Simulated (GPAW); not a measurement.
# Screening of a field by C/Ni(100), part 2 of 2

Wanted: the out-of-plane polarisability of C/Ni(100).

GPAW 26.7.0; GPAW, PAW setups; slab in vacuum, relaxation (the session's first sound run).

So far. Step 5 (Field on): The dipole is now -0.0372 e Å, against -0.0078 in the run without a field.

### Step 7. In a field

run.py

```python
import json
import numpy as np
from ase import Atoms
from gpaw import GPAW, PW
from gpaw.external import ConstantElectricField

slab = Atoms(
    ['Ni', 'Ni', 'Ni', 'Ni', 'C'],
    positions=[
        [1.24451, 1.24451, 9.00000],
        [0.00000, 0.00000, 10.76000],
        [1.24451, 1.24451, 12.53546],
        [-0.00000, 0.00000, 14.41717],
        [1.24451, 1.24451, 14.93230]],
    cell=[[2.48902, 0.0, 0.0], [0.0, 2.48902, 0.0], [0.0, 0.0, 24.22995]],
    pbc=[True, True, False],
    magmoms=[0.7, 0.7, 0.7, 0.7, 0.0])

slab.calc = GPAW(mode=PW(500), xc='PBE', kpts={'size': (13, 13, 1), 'gamma': True},
                 occupations={'name': 'fermi-dirac', 'width': 0.1}, nbands='160%',
                 convergence={'density': 1e-05}, maxiter=200,
                 poissonsolver={'dipolelayer': 'xy'},
                 external=ConstantElectricField(0.05, [0, 0, 1]),
                 symmetry={'tolerance': 1e-3}, txt='slab.txt')
result = {}
energy = slab.get_potential_energy()
fermi = slab.calc.get_fermi_level()
v = slab.calc.get_electrostatic_potential().mean((0, 1)) - fermi
n = slab.calc.get_pseudo_density().mean((0, 1))
L = slab.cell[2, 2]
z = np.arange(len(v)) * L / len(v)
low, high = slab.positions[:, 2].min(), slab.positions[:, 2].max()
below, above = np.interp([low - 6.8, high + 6.8], z, v)
slopes = [np.interp(x, z, np.gradient(v, z)) for x in (low - 6.8, high + 6.8)]
eps = np.array([[slab.calc.get_eigenvalues(k, s) for k in range(len(slab.calc.get_ibz_k_points()))]
                for s in range(slab.calc.get_number_of_spins())]) - fermi
top, bottom = eps[eps < 0].max(), eps[eps > 0].min()
dipole = slab.get_dipole_moment()[2]
print(f'energy {energy:.4f} eV, Fermi level {fermi:.4f} eV, dipole {dipole:.5f} e A')
print(f'potential 6.8 A off the faces, from the Fermi level: lower {below:.4f} eV, upper {above:.4f} eV')
print(f'slope of the potential there: lower {slopes[0]:.5f}, upper {slopes[1]:.5f} eV/A')
print(f'nearest levels on the mesh: {top:.4f} and {bottom:.4f} eV')
print('magnetic moment', round(slab.get_magnetic_moment(), 3))
result.update(energy=energy, fermi=fermi, dipole=dipole, below=below, above=above, slopes=slopes, edges=[top, bottom],
              z=z.tolist(), v=v.tolist(), n=n.tolist(), positions=slab.positions.tolist(),
              forces=slab.get_forces(apply_constraint=False).tolist(), moments=slab.get_magnetic_moments().tolist())
json.dump(result, open('result.json', 'w'))
```

Command:

```sh
$ OMP_NUM_THREADS=1 OPENBLAS_NUM_THREADS=1 python run.py
```

Output:

```text
energy -34.4175 eV, Fermi level -0.4299 eV, dipole 0.00666 e A
potential 6.8 A off the faces, from the Fermi level: lower 5.2219 eV, upper 5.0272 eV
slope of the potential there: lower 0.00010, upper 0.00016 eV/A
nearest levels on the mesh: -0.0132 and 0.0088 eV
magnetic moment 1.918
```

Run time: 46 min. Hardware: 1 thread of Intel Xeon 6975P-C (Granite Rapids), shared host; peak memory 0.91 GiB.

The electrostatic potential energy of an electron (without an applied field's), less the Fermi level, planar mean oscillates, so the rows of the table below give means over windows of 1 Å about each position, cut where the curve ends. Its maxima inside the range that stand out by 2 % of the span (Å: eV): 9.9: -1.99, 11.6: -1.97, 13.5: -1.86. Its minima: 9.0: -15.6, 10.8: -15.9, 12.5: -15.8, 14.7: -24.8.

Table of electrostatic potential energy of an electron (without an applied field's), less the Fermi level, planar mean by z; means over each step:

z (Å), electrostatic potential energy of an electron (without an applied field's), less the Fermi level, planar mean (eV) and a bar from the least value:
```
        0        5.2 ##############################
        1        5.2 ##############################
        2        5.2 ##############################
        3        5.2 ##############################
        4        5.2 ##############################
        5        5.2 ##############################
        6        5.2 ##############################
        7        4.9 ##############################
        8        1.1 ########################
        9      -11.7 #######
       10       -5.0 ################
       11      -10.8 ########
       12       -7.2 #############
       13       -8.2 ############
       14      -11.3 ########
       15      -17.1 
       16        3.0 ###########################
       17        4.9 ##############################
       18        5.0 ##############################
       19        5.0 ##############################
       20        5.0 ##############################
       21        5.0 ##############################
       22        5.0 ##############################
       23        5.0 ##############################
       24        5.0 ##############################
```

### Step 8. In a field

Edit run.py of step 7 so:

```diff
@@ -22,3 +22,3 @@
                  poissonsolver={'dipolelayer': 'xy'},
-                 external=ConstantElectricField(0.05, [0, 0, 1]),
+                 external=ConstantElectricField(0.1, [0, 0, 1]),
                  symmetry={'tolerance': 1e-3}, txt='slab.txt')
```

Output:

```text
energy -34.4183 eV, Fermi level -0.4443 eV, dipole 0.02128 e A
potential 6.8 A off the faces, from the Fermi level: lower 5.4575 eV, upper 4.8356 eV
slope of the potential there: lower 0.00018, upper 0.00007 eV/A
nearest levels on the mesh: -0.0133 and 0.0081 eV
magnetic moment 1.917
```

It took 23 min on 1 thread; peak memory 0.91 GiB.

The electrostatic potential energy of an electron (without an applied field's), less the Fermi level, planar mean oscillates, so the rows of the table below give means over windows of 1 Å about each position, cut where the curve ends. Its maxima inside the range that stand out by 2 % of the span (Å: eV): 9.9: -1.88, 11.6: -1.95, 13.5: -1.93. Its minima: 9.0: -15.4, 10.8: -15.8, 12.5: -15.8, 14.7: -24.9.

Table of electrostatic potential energy of an electron (without an applied field's), less the Fermi level, planar mean by z; means over each step:

```tsv
z (Å)	electrostatic potential energy of an electron (without an applied field's), less the Fermi level, planar mean (eV)
0	5.34
1	5.46
2	5.46
3	5.46
4	5.46
5	5.46
6	5.43
7	5.13
8	1.32
9	-11.6
10	-4.86
11	-10.8
12	-7.16
13	-8.26
14	-11.4
15	-17.2
16	2.80
17	4.76
18	4.83
19	4.84
20	4.84
21	4.84
22	4.84
23	4.84
24	4.89
```

The dipole is now 0.0213 e Å, against -0.0078 in the run without a field.

### Step 9. In a field

Edit run.py of step 8 so:

```diff
@@ -22,3 +22,3 @@
                  poissonsolver={'dipolelayer': 'xy'},
-                 external=ConstantElectricField(0.1, [0, 0, 1]),
+                 external=ConstantElectricField(0.2, [0, 0, 1]),
                  symmetry={'tolerance': 1e-3}, txt='slab.txt')
```

Output:

```text
energy -34.4221 eV, Fermi level -0.4733 eV, dipole 0.05067 e A
potential 6.8 A off the faces, from the Fermi level: lower 5.9319 eV, upper 4.4515 eV
slope of the potential there: lower 0.00018, upper 0.00007 eV/A
nearest levels on the mesh: -0.0134 and 0.0065 eV
magnetic moment 1.913
```

The job ended after 37 min (1 thread; peak memory 0.89 GiB).

The electrostatic potential energy of an electron (without an applied field's), less the Fermi level, planar mean by z:

```tsv
z (Å)	electrostatic potential energy of an electron (without an applied field's), less the Fermi level, planar mean (eV)
0.0	5.19
0.5	5.93
1.0	5.93
1.5	5.93
2.0	5.93
2.5	5.93
3.0	5.93
3.5	5.93
4.0	5.93
4.5	5.93
5.0	5.93
5.5	5.93
6.0	5.91
6.5	5.86
7.0	5.67
7.5	5.00
8.0	2.67
8.5	-5.28
9.0	-15.0
9.5	-5.90
10.0	-2.20
10.5	-12.1
11.0	-12.6
11.5	-2.62
12.0	-5.70
12.5	-15.8
13.0	-7.66
13.5	-2.17
14.0	-10.7
14.5	-23.4
15.0	-21.2
15.5	-2.31
16.0	3.13
16.5	4.20
17.0	4.40
17.5	4.44
18.0	4.45
18.5	4.45
19.0	4.45
19.5	4.45
20.0	4.45
20.5	4.45
21.0	4.45
21.5	4.45
22.0	4.45
22.5	4.45
23.0	4.45
23.5	4.45
24.0	4.72
```

The dipole is now 0.0507 e Å, against -0.0078 in the run without a field.

### Step 10. In a field

Edit run.py of step 9 so:

```diff
@@ -22,3 +22,3 @@
                  poissonsolver={'dipolelayer': 'xy'},
-                 external=ConstantElectricField(0.2, [0, 0, 1]),
+                 external=ConstantElectricField(0.3, [0, 0, 1]),
                  symmetry={'tolerance': 1e-3}, txt='slab.txt')
```

Output:

```text
energy -34.4287 eV, Fermi level -0.5034 eV, dipole 0.08009 e A
potential 6.8 A off the faces, from the Fermi level: lower 6.4083 eV, upper 4.0686 eV
slope of the potential there: lower 0.00022, upper 0.00007 eV/A
nearest levels on the mesh: -0.0137 and 0.0049 eV
magnetic moment 1.909
```

It took 24 min on 1 thread; peak memory 0.9 GiB.

The dipole is now 0.0801 e Å, against -0.0078 in the run without a field.

### Step 11. The series

The members are put on one axis.

This step: induced dipole against applied field (GPAW 26.7.0).

Dipole along the normal against field:

```tsv
field (V/Å)	dipole along the normal (e·Å)
-0.200	-0.0665
-0.100	-0.0372
-0.050	-0.0226
0.000	-0.00784
0.050	0.00666
0.100	0.0213
0.200	0.0507
0.300	0.0801
```

### Step 12. What came out

| Property | Result |
| --- | --- |
| work function, upper and lower face | 5.219 and 4.986 eV |
| dipole along the normal | -0.00784 e Å |
| induced dipole per field | 0.293 e Å per V/Å |
| out-of-plane polarisability per area, α/(ε0 A) | 8.56 Å |

**Reading.** The field induces 0.293 e Å per V/Å, a polarisable thickness α/(ε0 A) of 8.56 Å beside 5.93 Å between the outermost nuclei. A perfect conductor would give the distance between its two image planes; a dielectric of thickness t gives t(1 - 1/ε). The two faces differ by 0.23 eV, the step that the slab's dipole makes (e p/(ε0 A) gives 0.23 eV), so the dipole layer is needed. The induced dipole is linear in the field over this range. The cell of 6.20 Å² holds one C, started on one chosen site; other sites and coverages weren't tried. One magnetic start was tried; another order may lie lower. The in-plane lattice was kept as typed, which isn't the functional's own and leaves some strain; spin-orbit coupling and temperature are left out.

[Logs are printed without paths, hosts, clocks, repeated set-up lines and the standing remarks that a program may print on its own settings, such as how far it seeks lower states.]

[Hosts, paths, dates, database ids (printed as entryN), source tags and the programs' standing remarks are cut or masked in the printed files.]
